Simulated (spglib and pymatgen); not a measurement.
## K2La2Ti3O10: one structure

This cell was written in a non-standard basis with a shifted origin.

```xyz
17
Lattice="0.0000 3.9112 -30.0576 1.9556 -1.9556 -15.0288 0.0000 0.0000 -30.0576" Properties=species:S:1:pos:R:3 pbc="T T T"
K      0.1838     0.8968   -32.1565
K      0.1838     0.8968   -14.5849
La     0.1838     0.8968   -36.2474
La     0.1838     0.8968   -10.4940
O      0.1838     0.8968   -29.3401
O      0.1838     2.8524   -34.5972
O      0.1838     2.8524   -42.2018
O      0.1838     0.8968   -21.4410
O      0.1838     0.8968   -25.3004
O      0.1838     2.8524   -38.3995
O      0.1838     2.8524   -53.4283
O      0.1838     0.8968   -17.4013
O      0.1838     2.8524   -27.1730
O      0.1838     2.8524   -49.6260
Ti     0.1838     0.8968   -19.1656
Ti     0.1838     0.8968   -27.5758
Ti     0.1838     0.8968   -23.3707
```

Problem. Determine the space group and list the independent atoms.

Solution. Tetragonal, point group 4/mmm, Pearson symbol tI34; the primitive cell holds 17 atoms. Sites, in one of the equivalent choices of origin:

Space group I4/mmm (No. 139); a = 3.9112 Å, b = 3.9112 Å, c = 30.0576 Å, α = 90.00°, β = 90.00°, γ = 90.00°

```tsv
atom	site	symmetry	x	y	z
K	4e	4mm	0.0000	0.0000	0.2923
La	4e	4mm	0.0000	0.0000	0.4284
Ti	4e	4mm	0.0000	0.0000	0.1399
Ti	2a	4/mmm	0.0000	0.0000	0.0000
O	4e	4mm	0.0000	0.0000	0.1986
O	8g	2mm.	0.0000	0.5000	0.1265
O	4e	4mm	0.0000	0.0000	0.0642
O	4c	mmm.	0.0000	0.5000	0.0000
```

Coordinates from mp-6548 of the Materials Project (computed, not measured). Analysis: spglib and pymatgen, 0.01 Å.
